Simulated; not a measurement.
# 1T-GeClBr monolayer in a perpendicular field, part 2 of 2

What dipole does a perpendicular field induce in the 1T-GeClBr monolayer, and does the gap follow? A positive field points along +c.

Plane-wave DFT, PBE-D3(BJ), built-in PAW.

So far. Step 2 (Relaxing the slab): The lattice constant a goes from 3.164 to 3.945 Å.

### Step 3. Atoms held, field 0

A sawtooth potential applies the field, turning back in the middle of the vacuum. With the dipole correction the typed value is the field outside the slab. The induced dipole is small, so the SCF threshold is tight.

The cell differs from the one that the last finished run ended in (c 36.384 → 21.110 Å).

Input file input.yaml:

```yaml
crystal:
  lattice:
    - [3.9447771765, 0.0, 0.0]
    - [-1.9723885882, 3.4162772471, 0.0]
    - [0.0, 0.0, 21.1096926626]
  atoms:
    - { symbol: Br, position: [0.6666666667, 0.3333333333, 0.4263444354] }
    - { symbol: Ge, position: [0.0, 0.0, 0.5050921333] }
    - { symbol: Cl, position: [0.3333333333, 0.6666666667, 0.5736555646] }
kpoints:
  mp_grid: { grid: [18, 18, 1] }
  band_path:
    path: [[0, 0, 0], [0.5, 0, 0], [0.33333333, 0.33333333, 0], [0, 0, 0]]
    npoints: 16
hamiltonian:
  xc: pbe
  dispersion: d3bj
scf:
  occupations: { method: fermi_dirac, width: 0.02585 }
  convergence: { dr2_threshold: 1.0e-10 }
efield:
  axis: 3
  dipole_correction: true
  ramp_position: 0.97
  ramp_width: 0.06
  amplitude: 0
output:
  dos: { projected: true, e_range: [-6, 5] }
  write_potential: true
  write_density: true
  volumetric_format: npy
  elf: true
```

Command:

```
$ dft run input.yaml --threads 2 --pin off --max-ram 3072MiB --backend cpu --events-out ev --progress --plain --runs-dir out
```

Numbers of over 12 decimals in the logs are rounded to 6 here.

The program printed:

```text
[...]
Crystal: 3 atoms, lattice volume = 284.484 Å³
Basis set: ecut = 420 eV, 5663 PW (Γ)
Bands: 18, of which v1, the nominal top of the filled ones, is band 14 counted from 1 (13 counted from 0)
Symmetry: 6 space group operations
[...]
k-points: 37 of 324 (time reversal used)
[...]
SCF iter   1: F=—  HF=-8160.161752 eV  |F-HF|=—  |Δ(HF+E_count)|=         —  Δρ=7.17e-4  dr2=2.49e-3  ethr=1.77e-3  p=-0.022 e·Å  D=-1.40e-2 V/Å  ΔV_dip=0.30 eV  dr2_dipole=6.94e-5  V_vac-E_F(+/−)=5.70/5.41 eV  ⟨swp⟩=8.1  Hψ=4022  notcnv=0
efield: sawtooth ramp at fractional position 0.9700 (set: `efield.ramp_position`, or a place that a band, a saddle search or an elastic batch's reference lends), width 0.0600; the density the first Hamiltonian is built on has a dipole p = -0.022 e·Å; the dipole correction subtracts the counter field D = -1.40e-2 V/Å, which shifts the + side's vacuum level by +0.30 eV against the − side's; the planar-averaged density in the ramp window peaks in size at 8.4e-6 e/Å³
[...]
SCF iter   2: F=—  HF=-8160.162299 eV  |F-HF|=—  |Δ(HF+E_count)|=   5.48e-4  Δρ=3.81e-4  dr2=9.14e-4  ethr=8.89e-6  p=-0.019 e·Å  D=-1.19e-2 V/Å  ΔV_dip=0.25 eV  dr2_dipole=8.43e-5  V_vac-E_F(+/−)=5.62/5.37 eV  ⟨swp⟩=2.9  Hψ=1776  notcnv=0
[...]
SCF iter  10: F=-8160.162479 eV  HF=-8160.162479 eV  |F-HF|=9.09e-13  |Δ(HF+E_count)|=  3.44e-10  Δρ=4.06e-8  dr2=9.09e-12  ethr=1.00e-12  p=-0.022 e·Å  D=-1.39e-2 V/Å  ΔV_dip=0.29 eV  dr2_dipole=2.70e-13  V_vac-E_F(+/−)=5.57/5.28 eV  ⟨swp⟩=2.9  Hψ=1568  notcnv=0
SCF 1 converged in 10 iterations: F = -8160.162479 eV  dr2 = 9.09e-12
[...]
NSCF: frozen V_eff on 49 k-points
efield: sawtooth ramp at fractional position 0.9700 (kept from the solve that this one continues, or follows in the run), width 0.0600; the density the first Hamiltonian is built on has a dipole p = -0.022 e·Å; the dipole correction subtracts the counter field D = -1.39e-2 V/Å, which shifts the + side's vacuum level by +0.29 eV against the − side's; the planar-averaged density in the ramp window peaks in size at 7.6e-6 e/Å³
WARN: The output density's exchange-correlation potential varies sharply where the density is thin. Do not read a vacuum level from v_tot or v_xc, or from such a field of the output density. On a cell that repeats whose density bears no net charge and no dipole along the vacuum's axis use v_es (v_loc + v_h of the components); under efield.dipole_correction with no amplitude use v_es + v_field, which holds any externa [...]
SCF converged after 10 iterations
Free energy (F): -8160.162479 eV
[...]
Internal energy: -8160.162479 eV  (E = F + TS)
E sigma→0 (E₀):  -8160.162479 eV
Fermi energy:    -2.514182 eV
Dipole field:    D = -0.013896 V/Å  (p = -0.021847 e·Å, saw-weighted, corrected)
Work function:   Φ+ = 5.5704 eV   Φ− = 5.2771 eV
Levels:          The Fermi level and band energies are counted from a zero that moves with the ramp; work functions are not
[...]
--- Band table (eV; the first three rows and the last of 37) ---
  k-point 0: bands = [... 10 lower, -5.5724, -4.9320, -4.9320, -4.3673, -1.2673, 0.0191, 0.0191, 2.3166]
  k-point 1: bands = [... 10 lower, -5.5651, -5.0816, -4.9406, -4.2424, -1.1512, -0.0218, 0.0531, 2.3687]
  k-point 2: bands = [... 10 lower, -5.5610, -5.3701, -4.9667, -4.0429, -0.8836, -0.0713, 0.1465, 2.5012]
  k-point 36: bands = [... 10 lower, -6.9509, -5.5814, -5.4510, -3.8939, 0.4484, 0.6311, 1.0846, 4.7386]
```

It took 4.4 s on 2 threads of AMD EPYC 9R45, shared host; peak memory 0.62 GiB.

In the SCF lines HF is the Harris–Foulkes energy and dr2 the Hartree energy of the density residual, in eV; the loop may stop once dr2 is under the threshold and the program's other checks hold. Hψ counts applications of the Hamiltonian.

Numbers from this step:

| Quantity | Value |
| --- | --- |
| dipole along the normal | -0.02185 e·Å |
| gap along the path | 2.576 eV |
| smallest direct gap along the path | 3.091 eV |
| step between the vacuum levels | 0.2933 eV |
| ionisation energy, upper face | 6.900 eV |
| electron affinity, upper face | 4.324 eV |
| ionisation energy, lower face | 6.606 eV |
| gap, the smaller of path and mesh | 2.576 eV |

Running mean over a fixed 2.8 Å (it still follows the layers) of the planar mean; the ramp of the sawtooth is left out. Electron's electrostatic potential energy less the Fermi level against z:

z (Å), electron's electrostatic potential energy less the Fermi level (eV) and a bar from the least value:
```
     2.93       5.28 #############################
     3.37       5.28 #############################
     3.81       5.28 #############################
     4.10       5.28 #############################
     4.54       5.28 #############################
     4.98       5.28 #############################
     5.42       5.27 #############################
     5.86       5.26 #############################
     6.16       5.23 #############################
     6.60       5.09 #############################
     7.04       4.50 ###########################
     7.48       2.85 ######################
     7.92       0.77 ################
     8.36      -0.77 ############
     8.65      -1.54 ##########
     9.09      -2.99 ######
     9.53      -4.50 ##
     9.97      -5.04 
    10.41      -4.50 ##
    10.70      -4.15 ###
    11.14      -3.97 ###
    11.58      -3.35 #####
    12.02      -1.82 #########
    12.46      -0.13 ##############
    12.75       0.83 #################
    13.19       2.24 #####################
    13.63       3.83 #########################
    14.07       5.03 ############################
    14.51       5.45 ##############################
    14.95       5.54 ##############################
    15.25       5.56 ##############################
    15.69       5.57 ##############################
    16.13       5.57 ##############################
    16.57       5.57 ##############################
    17.00       5.57 ##############################
    17.30       5.57 ##############################
    17.74       5.57 ##############################
    18.18       5.57 ##############################
```

The density of states has structure finer than the step of the table below, so its rows give means over 0.25 eV, whole bins alone (the curve runs from -6 to 3.24 eV). Peaks (eV: height): -4.950: 7.95, -4.760: 7.49, -3.900: 11.2, -3.050: 12.7, -2.940: 18.8, -1.400: 12.9, 3.070: 9.67.

The density of states by energy, zero at the Fermi level of the run, which the smearing sets inside the gap; means over each step:

```csv
energy (eV),density of states (states/eV a cell)
-5.50,0
-5.25,1.44
-5.00,3.19
-4.75,2.56
-4.50,2.17
-4.25,2.95
-4.00,5.09
-3.75,3.33
-3.50,2.13
-3.25,2.13
-3.00,9.66
-2.75,5.43
-2.50,1.90
-2.25,0
-2.00,0.292
-1.75,1.74
-1.50,4.91
-1.25,1.07
-1.00,0
-0.75,0
-0.50,0
-0.25,0
0.00,0
0.25,0
0.50,0
0.75,0
1.00,0
1.25,0.0838
1.50,0.254
1.75,0.446
2.00,1.37
2.25,2.41
2.50,2.94
2.75,3.08
3.00,5.28
```

Projected DOS per atom over height of the atomic layer and energy from the Fermi level. Layers: Br Ge Cl from below.

Values in states/eV, 22 rows by 3 columns, each cell a mean:
```
0.69 3.54 0.63
0.38 2.22 0.32
0.31 1.64 0.24
0.08 0.47 0.05
0.02 0.13 0.01
0.00 0.00 0.00
0.00 0.00 0.00
0.00 0.00 0.00
0.00 0.00 0.00
0.00 0.00 0.00
0.33 0.20 0.27
1.42 0.88 1.17
0.17 0.12 0.15
0.99 0.05 0.14
4.41 0.12 2.59
1.13 0.16 1.50
0.88 0.48 1.84
1.03 0.79 2.03
0.61 0.55 1.11
0.77 0.72 1.06
0.20 0.19 0.23
0.00 0.00 0.00
```
Columns: height of the atomic layer (Å) from 9 to 12.1 (not evenly spaced); rows upwards: energy from the Fermi level (eV) from -5.96 to 3.22.

The electronic bands at the labelled points (eV, zero at the Fermi level of the run, which the smearing sets inside the gap):

```csv
point,band 11,band 12,band 13,band 14,band 15,band 16,band 17,band 18
Γ,-3.06,-2.42,-2.42,-1.85,1.25,2.53,2.53,4.83
halfway,-3.61,-2.96,-2.58,-1.43,1.98,3.00,3.02,5.52
M,-3.90,-2.94,-2.75,-1.96,2.19,3.27,3.48,5.38
halfway,-4.05,-3.02,-2.91,-1.57,2.71,3.09,3.51,6.00
K,-4.44,-3.07,-2.94,-1.38,2.96,3.15,3.60,7.25
halfway,-3.45,-3.03,-2.75,-1.34,2.46,2.68,3.21,5.81
Γ,-3.06,-2.42,-2.42,-1.85,1.25,2.53,2.53,4.83
```

ELF in the ca plane at fractional y = 0.000, with atoms of Ge within 0.2 Å of it. It is the smooth field of the valence electrons, not physical close to the nuclei.

Ten even steps from '0' (0.00) to '9' (0.80), each cell a mean:
```
00000000000000002441025410000000000000000000
00000000000001112344454210000000000000000000
00000000000124554334433334310000000000000000
00000000001257898631113687642000000000000000
00000000001368999841026899752100000000000000
00000000001368999731015898752100000000000000
00000000000146787432323466531000000000000000
00000000000012332345543222100000000000000000
00000000000000001453245310000000000000000000
00000000000000002440115410000000000000000000
```
Columns run along c (16.0 Å, from fractional 0.16 to 0.92 of the cell), rows up along a (3.9 Å). Atoms in or near the plane, at fractional coordinates: Ge at (0.51, 0.00).

Valence density in the ca plane at fractional y = 0.000, with atoms of Ge within 0.2 Å of it. It is the smooth field of the valence electrons, not physical close to the nuclei.

Ten steps, logarithmic in the rise over the least value, from '0' (0 e/Å³) to '9' (36 e/Å³), each cell a mean:
```
00000000000000000000002587310000000000000000
00000000000000000000001233100000000000000000
00000000000000000000000111000000000000000000
00000000000000000001110000001000000000000000
00000000000000000001110000011100000000000000
00000000000000000001110000011100000000000000
00000000000000000000000000000000000000000000
00000000000000000000001111100000000000000000
00000000000000000000001355210000000000000000
00000000000000000000002699410000000000000000
```
Columns run along c (16.0 Å, from fractional 0.09 to 0.84 of the cell), rows up along a (3.9 Å). Atoms in or near the plane, at fractional coordinates: Ge at (0.51, 0.00).

Electrostatic potential energy in the ca plane at fractional y = 0.000, with atoms of Ge within 0.2 Å of it. With pseudopotentials it is smooth inside the atoms' cores, unlike the true potential.

Ten even steps from '0' (-26 eV) to '9' (3 eV), each cell a mean:
```
99999999999999998500001689999999999999999999
99999999999999998730015789999999999999999999
99999999999999998876567899999999999999999999
99999999999999888888888889999999999999999999
99999999999999877889998888999999999999999999
99999999999999888888888889999999999999999999
99999999999999988887778899999999999999999999
99999999999999998863246899999999999999999999
99999999999999998610003789999999999999999999
99999999999999998500001689999999999999999999
```
Columns run along c (16.0 Å, from fractional 0.16 to 0.92 of the cell; values clipped at the 3rd and 97th percentile), rows up along a (3.9 Å). Atoms in or near the plane, at fractional coordinates: Ge at (0.51, 0.00).

The gap is 2.58 eV, with the valence edge 6.90 eV and the conduction edge 4.32 eV under the upper vacuum level.

### Step 4. Atoms held, field 0.1 V/Å

input.yaml: that of step 3 with these lines changed.

```diff
@@ -25,5 +25,4 @@
   ramp_width: 0.06
-  amplitude: 0
+  amplitude: 0.1
 output:
-  dos: { projected: true, e_range: [-6, 5] }
   write_potential: true
@@ -31,2 +30 @@
   volumetric_format: npy
-  elf: true
```

The program printed:

```text
[...]
Crystal: 3 atoms, lattice volume = 284.484 Å³
Basis set: ecut = 420 eV, 5663 PW (Γ)
Bands: 18, of which v1, the nominal top of the filled ones, is band 14 counted from 1 (13 counted from 0)
Symmetry: 6 space group operations
[...]
k-points: 37 of 324 (time reversal used)
[...]
--- Band table (eV; the first three rows and the last of 37) ---
  k-point 0: bands = [... 10 lower, -5.5743, -4.9538, -4.9538, -4.3792, -1.2761, 0.0115, 0.0115, 2.0539]
  k-point 1: bands = [... 10 lower, -5.5678, -5.1026, -4.9619, -4.2540, -1.1599, -0.0299, 0.0455, 2.1011]
  k-point 2: bands = [... 10 lower, -5.5626, -5.3909, -4.9866, -4.0534, -0.8917, -0.0807, 0.1389, 2.2283]
  k-point 36: bands = [... 10 lower, -6.9575, -5.5833, -5.4680, -3.9021, 0.4388, 0.6222, 1.0769, 4.7105]
[key lines of the parts left out:]
SCF converged after 12 iterations
Free energy (F): -8160.161999 eV
Fermi energy:    -2.523053 eV
Dipole field:    D = 0.007786 V/Å  (p = 0.012241 e·Å, saw-weighted, corrected)
```

It took 4.8 s on 2 threads; peak memory 0.6 GiB; 9.3 s of CPU time.

The dipole is 0.0122 e·Å, 0.0341 e·Å from its value without field, and the gap 2.576 eV.

### Step 5. Atoms held, field -0.1 V/Å

input.yaml: that of step 4 with these lines changed.

```diff
@@ -25,3 +25,3 @@
   ramp_width: 0.06
-  amplitude: 0.1
+  amplitude: -0.1
 output:
```

The program printed:

```text
[...]
Crystal: 3 atoms, lattice volume = 284.484 Å³
Basis set: ecut = 420 eV, 5663 PW (Γ)
Bands: 18, of which v1, the nominal top of the filled ones, is band 14 counted from 1 (13 counted from 0)
Symmetry: 6 space group operations
[...]
k-points: 37 of 324 (time reversal used)
[...]
--- Band table (eV; the first three rows and the last of 37) ---
  k-point 0: bands = [... 10 lower, -5.5721, -4.9109, -4.9109, -4.3555, -1.2594, 0.0260, 0.0260, 2.3402]
  k-point 1: bands = [... 10 lower, -5.5638, -5.0612, -4.9200, -4.2311, -1.1434, -0.0145, 0.0600, 2.3915]
  k-point 2: bands = [... 10 lower, -5.5607, -5.3495, -4.9473, -4.0328, -0.8764, -0.0630, 0.1535, 2.5227]
  k-point 36: bands = [... 10 lower, -6.9450, -5.5800, -5.4346, -3.8864, 0.4572, 0.6391, 1.0916, 4.7495]
[key lines of the parts left out:]
SCF converged after 12 iterations
Free energy (F): -8160.166368 eV
Fermi energy:    -2.505983 eV
Dipole field:    D = -0.035567 V/Å  (p = -0.055918 e·Å, saw-weighted, corrected)
```

It took 4.8 s on 2 threads; peak memory 0.59 GiB.

The dipole is -0.0559 e·Å, -0.0341 e·Å from its value without field, and the gap 2.575 eV.

### Step 6. Response, atoms held

This step: plane-wave DFT, PBE-D3(BJ), built-in PAW; response to a field along the normal, atoms held.

The dipoles give the slope, and the difference of two potentials shows where the field is screened.

Numbers from this step:

| Item | Value |
| --- | --- |
| equivalent conductor thickness p/(ε₀AE) | 4.576 Å |
| distance between the outer atoms | 3.110 Å |

Dipole of the cell against applied field:

```csv
applied field (V/Å),dipole of the cell (e·Å)
-0.1000,-0.0559
0.0000,-0.0218
0.1000,0.0122
```

Local field over the applied field, running mean. From the potentials at -0.1 and 0.1 V/Å; running mean over 2.5 Å. Local field over applied field against z:

```csv
z (Å),local field over applied field
4.10,1.000
4.54,0.999
4.98,0.998
5.42,0.994
5.86,0.983
6.30,0.957
6.74,0.899
7.18,0.795
7.62,0.658
8.06,0.507
8.50,0.357
8.94,0.228
9.38,0.143
9.82,0.102
10.26,0.0882
10.85,0.100
11.29,0.133
11.73,0.195
12.17,0.297
12.61,0.433
13.05,0.581
13.49,0.723
13.93,0.844
14.37,0.928
14.81,0.972
15.25,0.990
15.69,0.996
16.13,0.999
16.57,1.000
17.00,1.000
```

Electrons, planar mean, per unit field. Table of induced electron density by z:

```csv
z (Å),induced electron density (e/Å³ per V/Å)
4.10,8.5e-7
4.54,2.6e-6
4.98,8.0e-6
5.42,2.4e-5
5.86,7.0e-5
6.30,1.9e-4
6.74,5.1e-4
7.18,0.00122
7.62,0.00252
8.06,0.00353
8.50,0.00224
8.94,0.00105
9.38,4.8e-4
9.82,-2.6e-4
10.26,-3.8e-4
10.85,3.4e-4
11.29,-2.6e-5
11.73,-8.0e-4
12.17,-0.00147
12.61,-0.00255
13.05,-0.00325
13.49,-0.00198
13.93,-8.7e-4
14.37,-3.4e-4
14.81,-1.2e-4
15.25,-4.0e-5
15.69,-1.3e-5
16.13,-4.1e-6
16.57,-1.2e-6
17.00,-3.9e-7
```

The smaller of the gaps on the path and on the k-mesh, counted as 0 under 0.03 eV. The gap stays at 2.58 eV for applied field from -0.1 to 0.1 V/Å.

By hand: between -0.1 and 0.1 V/Å the dipole changes by 0.06816 e·Å, a slope of 0.3408 e·Å²/V. A perfect conductor of thickness t has p = ε₀AEt, so t = 180.95 × 0.3408 / 13.476 = 4.58 Å (e/ε₀ = 180.95 V·Å, A in Å²).

The induced dipole is that of a conductor 4.58 Å thick.

### Step 7. Summary of results

| Item | Value |
| --- | --- |
| gap without field | 2.58 eV |
| ionisation energy, upper face | 6.90 eV |
| electron affinity, upper face | 4.32 eV |
| step between the vacuum levels | 0.293 eV |
| equivalent conductor thickness, atoms held | 4.58 Å |

What this shows: The induced dipole equals that of a perfect conductor 4.58 Å thick, while the outer atoms lie 3.11 Å apart; an out-of-plane ε follows only once a thickness t is chosen, by 1 − 1/ε = 4.58 Å / t. The two faces differ: the vacuum level above lies 0.29 eV higher than the one below. The gap stays within 0.01 eV of 2.58 eV over the fields run, up to 0.1 V/Å in size. Semilocal functionals give gaps that are too small, and excitons are not included. Spin-orbit coupling is left out.

[Logs are printed without paths, hosts, clocks, repeated set-up lines and the standing remarks that a program may print on its own settings, such as how far it seeks lower states.]

[Hosts, paths, dates, database ids (printed as entryN), source tags and the programs' standing remarks are cut or masked in the printed files.]

[Maps of the electrostatic potential energy from the program leave out the sawtooth potential of an applied field or a dipole correction, so their vacuum need not be flat; planar profiles and work functions include it.]

[The density of states shown here was stored with 400 of the rows of the run's finer table, so its peaks can read low, often by over a quarter, or be missed, and its means over a window can be off by a tenth or more.]
